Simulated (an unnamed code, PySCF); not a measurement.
Breaking a bond: NaH, singlet.

Levels of theory: UHF/cc-pVTZ (unnamed code); RHF/cc-pVTZ (unnamed code); UKS-BLYP = unrestricted BLYP/cc-pVTZ in the unnamed code; RKS-BLYP = unnamed code with restricted BLYP/cc-pVTZ; UKS-PBE0 = unrestricted PBE0/cc-pVTZ in the unnamed code; RKS-PBE0 = restricted PBE0/cc-pVTZ (unnamed code); UKS-PBE = unrestricted PBE/cc-pVTZ (unnamed code); RKS-PBE = restricted PBE/cc-pVTZ in the unnamed code; UKS-B3LYP/6-31G* = unrestricted B3LYP/6-31G*, spherical d (PySCF); RKS-B3LYP/6-31G* = PySCF 2.14.0 with restricted B3LYP/6-31G*, spherical d; UKS-B3LYP/3-21G = unrestricted B3LYP/3-21G (PySCF 2.14.0); RKS-B3LYP/3-21G = restricted B3LYP/3-21G (PySCF); UKS-LDA (SVWN5)/6-31G* = unrestricted LDA (SVWN5)/6-31G*, spherical d (PySCF); RKS-LDA (SVWN5)/6-31G* = restricted LDA (SVWN5)/6-31G*, spherical d in PySCF 2.14.0.

Scanned distances (Å): 1.41, 1.53, 1.63, 1.67, 1.74, 1.81, 1.89, 1.92, 2.00, 2.08, 2.23, 2.37, 2.58, 2.84, 3.12, 3.45, 3.74, 4.23, 4.65, 5.17, 5.64, 6.65, 7.61.

Problem. Where does the unrestricted solution first break spin symmetry (<S²> of 0.01 or more)?

Solution. UHF: between 2.23 and 2.37 Å; UKS-BLYP: between 2.84 and 3.12 Å; UKS-PBE0: between 2.58 and 2.84 Å; UKS-PBE: between 2.84 and 3.12 Å; UKS-B3LYP/6-31G*: between 2.58 and 2.84 Å; UKS-B3LYP/3-21G: between 2.58 and 2.84 Å; UKS-LDA (SVWN5)/6-31G*: between 2.84 and 3.12 Å.

| R / Å | <S²> UHF | E(RHF) − E(UHF) / eV | <S²> UKS-BLYP | E(RKS-BLYP) − E(UKS-BLYP) / eV | <S²> UKS-PBE0 | E(RKS-PBE0) − E(UKS-PBE0) / eV | <S²> UKS-PBE | E(RKS-PBE) − E(UKS-PBE) / eV | <S²> UKS-B3LYP/6-31G* | E(RKS-B3LYP/6-31G*) − E(UKS-B3LYP/6-31G*) / eV | <S²> UKS-B3LYP/3-21G | E(RKS-B3LYP/3-21G) − E(UKS-B3LYP/3-21G) / eV | <S²> UKS-LDA (SVWN5)/6-31G* | E(RKS-LDA (SVWN5)/6-31G*) − E(UKS-LDA (SVWN5)/6-31G*) / eV |
|---|---|---|---|---|---|---|---|---|---|---|---|---|---|---|
| 1.41 | 0.00 | 0.000 | 0.00 | 0.000 | 0.00 | 0.000 | 0.00 | 0.000 | 0.00 | 0.000 | 0.00 | 0.000 | 0.00 | 0.000 |
| 1.53 | 0.00 | 0.000 | 0.00 | 0.000 | 0.00 | 0.000 | 0.00 | 0.000 | 0.00 | 0.000 | 0.00 | 0.000 | 0.00 | 0.000 |
| 1.63 | 0.00 | 0.000 | 0.00 | 0.000 | 0.00 | 0.000 | 0.00 | 0.000 | 0.00 | 0.000 | 0.00 | 0.000 | 0.00 | 0.000 |
| 1.67 | 0.00 | 0.000 | 0.00 | 0.000 | 0.00 | 0.000 | 0.00 | 0.000 | 0.00 | 0.000 | 0.00 | 0.000 | 0.00 | 0.000 |
| 1.74 | 0.00 | 0.000 | 0.00 | 0.000 | 0.00 | 0.000 | 0.00 | 0.000 | 0.00 | 0.000 | 0.00 | 0.000 | 0.00 | 0.000 |
| 1.81 | 0.00 | 0.000 | 0.00 | 0.000 | 0.00 | 0.000 | 0.00 | 0.000 | 0.00 | 0.000 | 0.00 | 0.000 | 0.00 | 0.000 |
| 1.89 | 0.00 | 0.000 | 0.00 | 0.000 | 0.00 | 0.000 | 0.00 | 0.000 | 0.00 | 0.000 | 0.00 | 0.000 | 0.00 | 0.000 |
| 1.92 | 0.00 | 0.000 | 0.00 | 0.000 | 0.00 | 0.000 | 0.00 | 0.000 | 0.00 | 0.000 | 0.00 | 0.000 | 0.00 | 0.000 |
| 2.00 | 0.00 | 0.000 | 0.00 | 0.000 | 0.00 | 0.000 | 0.00 | 0.000 | 0.00 | 0.000 | 0.00 | 0.000 | 0.00 | 0.000 |
| 2.08 | 0.00 | 0.000 | 0.00 | 0.000 | 0.00 | 0.000 | 0.00 | 0.000 | 0.00 | 0.000 | 0.00 | 0.000 | 0.00 | 0.000 |
| 2.23 | 0.00 | 0.000 | 0.00 | 0.000 | 0.00 | 0.000 | 0.00 | 0.000 | 0.00 | 0.000 | 0.00 | 0.000 | 0.00 | 0.000 |
| 2.37 | 0.15 | 0.007 | 0.00 | 0.000 | 0.00 | 0.000 | 0.00 | 0.000 | 0.00 | 0.000 | 0.00 | 0.000 | 0.00 | 0.000 |
| 2.58 | 0.46 | 0.085 | 0.00 | 0.000 | 0.00 | 0.000 | 0.00 | 0.000 | 0.00 | 0.000 | 0.00 | 0.000 | 0.00 | 0.000 |
| 2.84 | 0.69 | 0.273 | 0.00 | 0.000 | 0.12 | 0.006 | 0.00 | 0.000 | 0.11 | 0.004 | 0.09 | 0.002 | 0.00 | 0.000 |
| 3.12 | 0.82 | 0.532 | 0.21 | 0.016 | 0.36 | 0.061 | 0.22 | 0.017 | 0.35 | 0.057 | 0.35 | 0.053 | 0.17 | 0.010 |
| 3.45 | 0.91 | 0.863 | 0.40 | 0.071 | 0.56 | 0.175 | 0.43 | 0.077 | 0.54 | 0.166 | 0.55 | 0.166 | 0.41 | 0.068 |
| 3.74 | 0.95 | 1.149 | 0.52 | 0.133 | 0.69 | 0.298 | 0.56 | 0.148 | 0.66 | 0.283 | 0.67 | 0.288 | 0.56 | 0.143 |
| 4.23 | 0.98 | 1.592 | 0.66 | 0.240 | 0.85 | 0.517 | 0.71 | 0.275 | 0.79 | 0.486 | 0.81 | 0.505 | 0.72 | 0.284 |
| 4.65 | 0.99 | 1.923 | 0.73 | 0.321 | 0.96 | 0.703 | 0.80 | 0.376 | 0.87 | 0.647 | 0.89 | 0.679 | 0.80 | 0.398 |
| 5.17 | 1.00 | 2.272 | 0.78 | 0.400 | 1.00 | 0.911 | 0.88 | 0.481 | 0.93 | 0.819 | 0.96 | 0.869 | 0.87 | 0.518 |
| 5.64 | 1.00 | 2.534 | 0.81 | 0.455 | 1.00 | 1.056 | 1.00 | 0.579 | 0.98 | 0.949 | 0.99 | 1.016 | 0.91 | 0.603 |
| 6.65 | 1.00 | 2.955 | 0.85 | 0.529 | 1.00 | 1.259 | 1.00 | 0.709 | 1.00 | 1.143 | 1.00 | 1.230 | 0.96 | 0.719 |
| 7.61 | 1.00 | 3.219 | 0.87 | 0.568 | 1.00 | 1.366 | 1.00 | 0.770 | 1.00 | 1.237 | 1.00 | 1.332 | 1.00 | 0.775 |
